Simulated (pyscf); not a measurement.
PySCF, gas phase, ωB97X-D3(BJ)/def2-SVP geometries.

SMILES: C[N](C)[Al]([CH3])[OH]
```xyz
16

C      0.8779    -1.3607    -1.8104
N      0.3619    -0.5001    -0.7687
C      1.3970     0.0035     0.1094
Al    -1.3629    -0.0844    -0.5612
C     -1.9574     1.0831     0.8776
O     -2.5243    -0.7156    -1.6446
H      0.0620    -1.7221    -2.4572
H      1.6082    -0.8372    -2.4605
H      1.3927    -2.2525    -1.3982
H      0.9674     0.6540     0.8887
H      2.1543     0.5999    -0.4393
H      1.9412    -0.8148     0.6236
H     -3.0547     1.1796     0.8838
H     -1.5340     2.0971     0.7760
H     -1.6474     0.7056     1.8669
H     -2.3952    -1.2906    -2.3994
```
Charge 0, spin multiplicity 1.

Problem. How much does it cost (ΔH, 298 K, ωB97M-D3(BJ)/def2-TZVP) to split H₃C–N(CH₃)–Al(CH₃)–OH (SMILES C[N](C)[Al]([CH3])[OH]) at its Al–N bond into H₃C–N•–CH₃ + [H₃C–Al–OH]•?

Solution. Al–N to H₃C–N•–CH₃ + [H₃C–Al–OH]•: 93.9 kcal/mol. The 7 functionals that were run give +84.1 (PBE) to +94.5 kcal/mol (M06-2X). The radicals are drawn with the spin at the cut bond; how far it spreads was not checked. H₃C–N•–CH₃ lies 10.2 kcal/mol over its isomer H₃C–CH•–NH₂, and others may lie lower still (electronic energy, ωB97M-D3(BJ)). Other isomers of [H₃C–Al–OH]• were not searched in full and may lie lower.
